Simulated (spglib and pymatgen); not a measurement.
Space group I4/mmm (No. 139); a = 3.9793 Å, b = 3.9793 Å, c = 9.4855 Å, α = 90.00°, β = 90.00°, γ = 90.00°

```csv
atom,site,symmetry,x,y,z
Yb,2a,4/mmm,0.0000,0.0000,0.0000
Fe,4d,-4m2,0.0000,0.5000,0.2500
Si,4e,4mm,0.0000,0.0000,0.3634
```

Q: How many optical modes are there at Γ, of which symmetry, and which show in IR and Raman spectra?

A: Point group 4/mmm, 5 atoms in the primitive cell, 15 modes. Γ = A1g + B1g + 2Eg + 3A2u + 3Eu. Acoustic: A2u + Eu. IR active: 2A2u + 2Eu. Raman active: A1g + B1g + 2Eg. Silent: none. (Labels as in phonopy's character tables, standard setting.)

Q: Can this crystal be polar, piezoelectric or chiral, and how many independent tensor components has it?

A: 
* **Point group**: 4/mmm
* **Centre of inversion**: yes
* **Chiral (Sohncke) group**: no
* **Spontaneous polarisation**: forbidden
* **Dielectric tensor**: 2 independent; non-zero ε11, ε22, ε33
* **Piezoelectric tensor**: all zero
* **Elastic tensor**: 6 independent; non-zero C11, C12, C13, C22, C23, C33, C44, C55, C66

(Cartesian frame: a along x, b in the xy plane; Voigt indices.)

Structure: Materials Project mp-2866, relaxed with DFT. Worked out with spglib and pymatgen to 0.01 Å.
